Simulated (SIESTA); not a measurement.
# Effort and miss along a sweep of kgrid.MonkhorstPack: Rb₃IrF₆ (P1, 10 atoms in the cell)

Cell: a = 6.5996 Å, b = 6.5996 Å, c = 6.5996 Å, α = 60.00°, β = 60.00°, γ = 60.00°.

Method: SIESTA with LDA PW92, numerical atomic orbitals DZP, PseudoDojo LDA standard norm-conserving potentials (rewritten from UPF to PSML).

Base settings: XC.functional = LDA; XC.authors = PW92; potentials = PseudoDojo LDA standard; PAO.BasisSize = DZP; PAO.EnergyShift = 0.01 Ry; MeshCutoff = 400 Ry; kgrid.MonkhorstPack = 3 3 3; OccupationFunction = MP; OccupationMPOrder = 0; ElectronicTemperature = 20 meV.

Misses are taken against the tightest run, 15 15 15, which need not be fully converged itself. The energy is the free energy per atom.

Core times come from one kind of shared machine and are given to one figure; runs under 30 s give none.

The starting cell comes from a database of computed structures (which also holds hypothetical and non-ambient phases and stackings), without a prior relaxation at this level. Its atoms were displaced at random from the sites of space group no. 225. Values carry the incompleteness of an atom-centred basis. In the base run, with a pressure of about -6 GPa the cell is away from its equilibrium volume at this level. In the base run, forces exceed 1 eV/Å.

| kgrid.MonkhorstPack | energy less reference (meV/atom) | pressure less reference (GPa) | largest difference in the force on any atom (eV/Å) | core time / reference (rough) |
|---|---|---|---|---|
| 1 1 1 | 43.07 | 0.68 | 0.178 | 0.1 |
| 2 2 2 | 15.64 | -0.03 | 0.018 | 0.2 |
| 3 3 3 | -0.31 | -0.11 | 0.003 | 0.1 |
| 4 4 4 | 0.47 | 0.03 | 0.001 | 0.2 |
| 5 5 5 | 0.01 | 0.00 | 0.000 | 0.2 |
| 6 6 6 | 0.02 | 0.00 | 0.000 | 0.2 |
| 7 7 7 | 0.00 | 0.00 | 0.000 | 0.2 |
| 8 8 8 | 0.00 | 0.00 | 0.000 | 0.2 |
| 10 10 10 | 0.00 | 0.00 | 0.000 | 0.4 |
| 12 12 12 | 0.00 | 0.00 | 0.000 | 0.8 |
| 15 15 15 | 0.00 | 0.00 | 0.000 | 1 |

Coarsest setting among those run that, with all tighter ones, holds the energy within 5 meV/atom of the reference: 3 3 3, off by 0.31 meV/atom; it needs about 0.1 of the reference's time.

The step from 2 2 2 to 12 12 12: it takes the miss in the energy from 16 to 0.00 meV/atom, for roughly 5 times the time.
